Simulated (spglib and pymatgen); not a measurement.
An unreduced description of a crystal follows.

```cif
data_Eu2Pd2Tl4
_chemical_formula_sum 'Eu2 Pd2 Tl4'
_space_group_name_H-M_alt 'P 1'
_space_group_IT_number 1
_cell_length_a 10.14551
_cell_length_b 9.33520
_cell_length_c 8.21586
_cell_angle_alpha 28.346
_cell_angle_beta 35.923
_cell_angle_gamma 35.272
loop_
_space_group_symop_operation_xyz
  'x, y, z'
loop_
_atom_site_label
_atom_site_type_symbol
_atom_site_fract_x
_atom_site_fract_y
_atom_site_fract_z
_atom_site_occupancy
Eu1 Eu 0.68276 0.91247 0.96044 1
Eu2 Eu 0.41940 0.04415 0.59212 1
Pd1 Pd 0.11228 0.19771 0.24568 1
Pd2 Pd 0.98988 0.75891 0.30688 1
Tl1 Tl 0.26280 0.62245 0.47078 1
Tl2 Tl 0.83936 0.33417 0.68250 1
Tl3 Tl 0.83936 0.33417 0.08178 1
Tl4 Tl 0.26280 0.62245 0.87006 1
```

**Question.** Find the space group, the conventional cell and the occupied Wyckoff positions.

**Answer.** Orthorhombic, point group mmm, Pearson symbol oS16; the primitive cell holds 8 atoms. Sites, in one of the equivalent choices of origin:

Space group Cmcm (No. 63); a = 4.4323 Å, b = 11.0489 Å, c = 8.2159 Å, α = β = γ = 90.00°

```json
[
 {"atom": "Eu", "site": "4c", "symmetry": "m2m", "x": "0.0000", "y": "0.4342", "z": "0.2500"},
 {"atom": "Tl", "site": "8f", "symmetry": "m..", "x": "0.0000", "y": "0.1441", "z": "0.0504"},
 {"atom": "Pd", "site": "4c", "symmetry": "m2m", "x": "0.0000", "y": "0.7194", "z": "0.2500"}
]
```

The structure is the DFT-relaxed one (GGA, GGA+U or r2SCAN) of Materials Project entry mp-3891. (spglib and pymatgen; tolerance 0.01 Å.)
